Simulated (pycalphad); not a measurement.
Phase fractions of Sn-22.8Al (at.%)

Computed with pycalphad from the COST 507 light-alloy database (1999), at 1 atm. The data set is of 1999 and partly superseded. Amounts are mole fractions of atoms.

```json
[
 {"T (K)": "760", "liquid": "1.000", "fcc": "-", "bct (Sn)": "-"},
 {"T (K)": "680", "liquid": "0.881", "fcc": "0.119", "bct (Sn)": "-"},
 {"T (K)": "600", "liquid": "0.820", "fcc": "0.180", "bct (Sn)": "-"},
 {"T (K)": "520", "liquid": "___", "fcc": "___", "bct (Sn)": "-"},
 {"T (K)": "440", "liquid": "-", "fcc": "___", "bct (Sn)": "___"},
 {"T (K)": "360", "liquid": "-", "fcc": "0.227", "bct (Sn)": "0.773"}
]
```

Question: Some entries are withheld; supply them.

Answer: 
- 520, liquid: 0.791
- 520, fcc: 0.209
- 440, fcc: 0.225
- 440, bct (Sn): 0.775
